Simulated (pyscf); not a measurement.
**Concerted two-bond exchange: H₃C–C(=O)–O–CH₂–CH(CH₃)–CH₃ -> H₃C–C(=O)–O–C(CH₃)(CH₃)–CH₃**

Gas phase, singlet surface, charge 0. Bonds broken: O4–C6, C5–H12. Bonds formed: O3–C5, C6–H12. Single points on ωB97X-D3(BJ)/def2-SVP structures (PySCF, gas phase).

Transition state (Å):

```xyz
20

C      0.0044     1.5360    -2.8831
C     -0.0289     1.0401    -1.4377
O     -0.6268    -0.0404    -1.2018
O      0.5744     1.7367    -0.5781
C     -0.3635    -0.4430     1.1917
C      0.3816     0.7359     1.3808
C     -1.8582    -0.4426     1.3260
C      0.3160    -1.7428     0.8741
H      0.0975     2.6307    -2.9161
H      0.8854     1.1026    -3.3847
H     -0.8928     1.2013    -3.4231
H      0.1574    -0.0008     2.4315
H     -0.1233     1.6686     1.6281
H      1.4675     0.7155     1.3002
H     -2.2041    -1.2613     1.9749
H     -2.2361    -0.5955     0.3048
H     -2.2377     0.5196     1.6967
H      0.0671    -1.9422    -0.1784
H     -0.0631    -2.5606     1.5050
H      1.4085    -1.6696     0.9665
```

One imaginary mode, 1036i cm⁻¹; descent along it reached the two sides named.

```json
[
 {"bond": "O4–C6", "change": "breaks", "reactant side (Å)": "1.440", "saddle": "2.208", "product side": "3.0"},
 {"bond": "C5–H12", "change": "breaks", "reactant side (Å)": "1.108", "saddle": "1.416", "product side": "2.162"},
 {"bond": "O3–C5", "change": "forms", "reactant side (Å)": "3.0", "saddle": "2.441", "product side": "1.459"},
 {"bond": "C6–H12", "change": "forms", "reactant side (Å)": "2.045", "saddle": "1.303", "product side": "1.101"}
]
```

Electronic energies relative to the reactant's lowest minimum found (kcal/mol):

| level | barrier | reaction energy | reverse barrier |
|---|---|---|---|
| ωB97X-D3(BJ)/def2-TZVP | 69.5 | -3.5 | 72.9 |
| PBE/def2-TZVP | 59.1 | -2.7 | 61.8 |
| r²SCAN/def2-TZVP | 61.8 | -3.9 | 65.7 |
| B3LYP-D3(BJ)/def2-TZVP | 63.5 | -3.1 | 66.6 |
| PBE0-D3(BJ)/def2-TZVP | 66.4 | -3.0 | 69.4 |
| M06-2X/def2-TZVP | 69.5 | -3.5 | 73.0 |
| ωB97M-D3(BJ)/def2-TZVP | 66.8 | -3.6 | 70.4 |
| HF/def2-TZVP | 74.0 | -2.5 | 76.5 |

With ωB97M-D3(BJ)/def2-TZVP energies and thermal terms (ideal gas, 1 atm, RRHO with modes under 100 cm⁻¹ raised to 100, one conformer, R ln 2 for chiral ones without a mode under 150 cm⁻¹), in kcal/mol:

```tsv
T (K)	ΔH‡	ΔG‡	ΔH	ΔG
298	62.3	61.7	-4.5	-4.3
600	62.7	60.8	-4.1	-4.2
900	62.7	59.9	-3.9	-4.3
1200	62.6	58.9	-3.8	-4.5
```

This saddle turned up in a search for another step; its sides and bond changes are read from the two ends of the descent. This is the saddle that the search found; another between the same sides may lie lower.
